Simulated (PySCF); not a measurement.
Gas-phase reaction: B₂H₆ + 2 BH → 4 BH₂

Computed with PySCF and rigid-rotor harmonic-oscillator thermochemistry at 1 bar. S°(298 K) at PBE0/def2-TZVP differs from the NASA 1993 table for BH₂ (+14 J/mol/K); whether the harmonic model or the table's entry is off was not settled. † marks an energy on the PBE0/def2-TZVP geometry and frequencies; other levels use their own. CCSD(T) freezes the core. 6-31G* has spherical d functions here. Open shells (unrestricted): BH₂ (multiplicity 2); the rest are closed-shell singlets. B3LYP is the form with VWN-RPA correlation. CCSD(T) isn't extrapolated to the basis-set limit; its ΔH°(298 K) is 350.8 kJ in def2-SVP and 367.6 kJ in def2-TZVPP. The harmonic model lacks anharmonicity and excited electronic states, which grow with temperature; levels with a mode under 35 cm⁻¹ are left out.

ΔH° and ΔS° at 298 K: B3LYP/6-31G* 298 kJ, 201 J/K; CCSD(T)/def2-TZVPP† 368 kJ, 200 J/K; HF/6-31G* 97 kJ, 203 J/K; HF/def2-TZVP† 109 kJ, 200 J/K.

### Question
With the heat capacities included, give log10 K (1 bar) at 1000, 1200, 1400, 1600, 2500 K from B3LYP/6-31G*, CCSD(T)/def2-TZVPP†, HF/6-31G*, HF/def2-TZVP†.

### Answer
| T (K) | B3LYP/6-31G* | CCSD(T)/def2-TZVPP† | HF/6-31G* | HF/def2-TZVP† |
|---|---|---|---|---|
| 1000 | -4.8 | -8.5 | 5.8 | 5.0 |
| 1200 | -2.2 | -5.3 | 6.7 | 6.0 |
| 1400 | -0.4 | -3.1 | 7.2 | 6.6 |
| 1600 | 1.0 | -1.4 | 7.7 | 7.1 |
| 2500 | 4.2 | 2.7 | 8.6 | 8.1 |
